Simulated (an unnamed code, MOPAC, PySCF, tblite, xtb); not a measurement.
Energy landscape of CH2, triplet: map of symmetric stretch and bend. Scanned: C-H bond length and H-C-H angle.

Levels: GFN2-xTB, 300 K electronic temperature (tblite); UHF/def2-SVP (PySCF); FCI/def2-SVP = full CI/def2-SVP, frozen core run with the unnamed code; UHF/def2-SVP (unnamed code); MP2/def2-SVP = unnamed code with MP2 on UHF/def2-SVP, frozen core; CCSD/def2-SVP = unnamed code with CCSD on UHF/def2-SVP, frozen core; CCSD(T)/def2-SVP = unnamed code with CCSD(T) on UHF/def2-SVP, frozen core; CASSCF(6,6)/def2-SVP (unnamed code); MRCISD+Q/def2-SVP = unnamed code with FIC MRCISD+Q on CASSCF(6,6)/def2-SVP, frozen core; NEVPT2/def2-SVP = SC NEVPT2 on CASSCF(6,6)/def2-SVP, frozen core run with the unnamed code; NEVPT4(SD)/def2-SVP = FIC NEVPT4(SD) on CASSCF(6,6)/def2-SVP, frozen core (unnamed code); CCSDT/def2-SVP = CCSDT on UHF/def2-SVP, frozen core run with the unnamed code; CCSDT(Q)/def2-SVP = CCSDT(Q) on UHF/def2-SVP, frozen core (unnamed code); UKS-CAM-B3LYP/def2-SVP = unnamed code with unrestricted CAM-B3LYP/def2-SVP; UKS-BLYP/def2-SVP = unrestricted BLYP/def2-SVP in the unnamed code; UKS-PBE/def2-SVP = unrestricted PBE/def2-SVP (unnamed code); PM7, unrestricted, heats of formation (MOPAC); PM6, unrestricted, heats of formation (MOPAC); GFN1-xTB (xtb); UKS-B3LYP/6-31G* = unrestricted B3LYP/6-31G*, spherical d (PySCF 2.14.0); UHF/LANL2DZ = unrestricted Hartree-Fock/LANL2DZ run with PySCF; UMP2/3-21G = PySCF 2.14.0 with unrestricted MP2 (frozen core)/3-21G; UKS-B3LYP/LANL2DZ = unrestricted B3LYP/LANL2DZ run with PySCF.

Energies in kcal/mol at chosen points (x: C-H bond length (Å); y: H-C-H angle (°)), relative to x = 1.07, y = 138.40:

```csv
method,"(1.24, 78.18)","(0.97, 70)","(1.02, 148.24)","(1.12, 92.12)","(1.20, 170.18)","(1.46, 70)","(0.92, 138.40)"
GFN2-xTB,43.4,65.8,1.8,17.3,18.0,74.0,22.9
UHF,49.8,73.5,4.9,19.7,18.6,105.3,31.0
FCI/def2-SVP,43.6,73.1,5.6,17.9,15.5,90.7,33.8
UHF/def2-SVP,49.8,73.5,4.9,19.7,18.6,105.3,31.0
MP2/def2-SVP,46.1,72.3,5.3,18.4,17.7,100.4,32.7
CCSD/def2-SVP,44.3,73.1,5.5,18.1,15.9,92.9,33.6
CCSD(T)/def2-SVP,43.8,73.1,5.5,18.0,15.6,91.4,33.8
"CASSCF(6,6)/def2-SVP",39.9,73.4,6.3,16.3,13.5,83.2,35.6
MRCISD+Q/def2-SVP,43.7,72.9,5.5,17.9,15.6,91.1,33.7
NEVPT2/def2-SVP,43.1,73.4,5.7,17.8,14.8,89.4,34.2
NEVPT4(SD)/def2-SVP,43.6,72.9,5.5,17.9,15.5,90.9,33.8
CCSDT/def2-SVP,43.7,73.1,5.6,17.9,15.6,90.9,33.8
CCSDT(Q)/def2-SVP,43.6,73.1,5.6,17.9,15.5,90.8,33.8
UKS-CAM-B3LYP/def2-SVP,45.4,73.5,4.9,19.2,14.3,94.3,33.1
UKS-BLYP/def2-SVP,41.8,73.4,5.2,18.1,12.1,85.4,34.4
UKS-PBE/def2-SVP,41.7,72.6,5.3,17.8,12.1,87.0,34.8
PM7,56.5,61.1,-2.6,27.5,15.6,117.8,6.7
PM6,55.9,63.2,-2.7,27.6,14.1,119.5,7.5
GFN1-xTB,39.9,58.1,2.8,14.3,17.8,89.6,25.2
UKS-B3LYP/6-31G*,47.1,73.1,4.2,19.6,16.8,95.2,30.0
UHF/LANL2DZ,52.5,77.4,3.9,21.5,18.6,106.3,28.8
UMP2/3-21G,47.3,75.9,4.7,19.1,18.6,97.3,29.5
UKS-B3LYP/LANL2DZ,47.0,77.9,4.3,20.5,14.1,93.3,31.6
```
